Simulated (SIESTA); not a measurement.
SIESTA 5.4.2, DFT, PBE, numerical atomic orbitals DZP, PseudoDojo PBE standard norm-conserving (rewritten from UPF to PSML): CsPbBr3, atoms displaced (from the phase in space group 38, mp-1120725) (Br6Cs2Pb2), 10 atoms. Basis and mesh were picked for this test and aren't claimed converged.

```yaml
cell: 6.04, 8.22, 8.22 Å; 90.1, 90, 90°
distance_to_the_nearest_atom: 2.88 to 3.69 Å
task: scf
k mesh: 4×2×2
PAO.BasisSize: DZP
PAO.EnergyShift: 0.01 Ry
MeshCutoff: 300 Ry
ElectronicTemperature: 300 K
MaxSCFIterations: 200
SCF.DM.Tolerance: 0.0001
Diag.ParallelOverK: true
SolutionMethod: diagon (default)
Diag.Algorithm: Divide-and-Conquer (default)
SCF.H.Tolerance: 0.001 eV (default)
k-points: 12
basis_orbitals: 132
electrons: 88
real_space_mesh: 64×90×90
```

Settings of this run: SCF.Mixer.Method = linear, SCF.Mixer.Weight = 0.25, SCF.Mixer.History = 6, SCF.Mix = Hamiltonian; 2 ranks.

```
iteration  FreeEng (eV)     dDmax  dHmax (eV)
---------  ------------  --------  ----------
1          -7649.513636  0.762655    5.153726
2          -7650.484582  0.042753    2.967678
3          -7650.767115  0.026906    1.737544
4          -7650.854331  0.017430    1.039984
5          -7650.884074  0.011508    0.636425
6          -7650.895317  0.007693    0.397119
7          -7650.899913  0.005184    0.251759
8          -7650.901889  0.003512    0.161594
9          -7650.902763  0.002388    0.104703
10         -7650.903156  0.001628    0.068323
11         -7650.903336  0.001112    0.044821
12         -7650.903418  0.000762    0.029521
13         -7650.903456  0.000523    0.019504
14         -7650.903473  0.000360    0.012916
15         -7650.903482  0.000248    0.008570
16         -7650.903486  0.000171    0.005695
17         -7650.903488  0.000118    0.003790
18         -7650.903489  0.000081    0.002524
19         -7650.903489  0.000056    0.001716
20         -7650.903489  0.000039    0.001183
21         -7650.903489  0.000027    0.000816
```

It converged after 21 SCF iterations.

Question: The cycle is slow. Which setting should be changed?

Answer: This is not unique; one that fits is SCF.Mixer.Method = Pulay (9 SCF iterations) or SCF.Mixer.Method = Broyden (10 SCF iterations), all else kept. The first change moves the result by: energy equal as printed, forces (largest component) 0.033 meV/Å, pressure under 0.001 GPa. Counts are of single runs.
